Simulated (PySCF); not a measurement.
Gas-phase reaction: 3 NO₂ → 3 NO + O₃

Energies from PySCF (xtb for GFN2), thermal terms from the rigid-rotor harmonic-oscillator model, ideal gas at 1 bar. The comparison is the NASA 1993 polynomial table, which mixes measured and estimated data. After a fit of one offset per element over all species, the range-separated, M06-2X, PBE0/def2-QZVP and CCSD(T)/def2-TZVPP enthalpies, where run, lie to one side of the table for O₃ (+19 kJ/mol): a fault of the table's entry, another state or a shared error of the levels is possible; this was not checked at source. † marks an energy on the PBE0/def2-TZVP geometry and frequencies; other levels use their own. MP2 and CCSD(T) freeze the core. 6-31G* has spherical d functions here. Open shells (unrestricted): NO₂ (multiplicity 2), NO (multiplicity 2, electronic degeneracy 4); the rest are closed-shell singlets. GFN2 has no spin-polarisation term. Spin-orbit splitting is ignored; it lowers the true energy and changes the entropy of NO. B3LYP is the form with VWN-RPA correlation. MP2 isn't extrapolated to the basis-set limit; its ΔH°(298 K) is 375.1 kJ in def2-SVP and 362.3 kJ in def2-TZVPP. CCSD(T) isn't extrapolated to the basis-set limit; its ΔH°(298 K) is 310.7 kJ in def2-SVP and 305.5 kJ in def2-TZVPP. The harmonic model lacks anharmonicity and excited electronic states, which grow with temperature; levels with a mode under 35 cm⁻¹ are left out. Strong static correlation: O₃. Warning, large T1 diagnostic: O₃ (CCSD(T)/def2-SVP†).

log10 K (1 bar standard state):

```tsv
T (K)	table	B3LYP/6-31G*	CCSD(T)/def2-SVP†	GFN2-xTB	MP2/def2-TZVPP†	PBE0/def2-QZVP†
500	-24.7	-31.7	-24.5	-74.5	-29.9	-35.5
600	-19.2	-25.1	-19.0	-60.8	-23.5	-28.2
800	-12.4	-16.7	-12.2	-43.5	-15.6	-19.1
1000	-8.2	-11.7	-8.1	-33.1	-10.8	-13.6
1600	-2.0	-4.3	-2.0	-17.6	-3.6	-5.4
```
Ten kJ in ΔG° is worth 1.04 decades in K at 500 K and 0.33 at 1600 K.
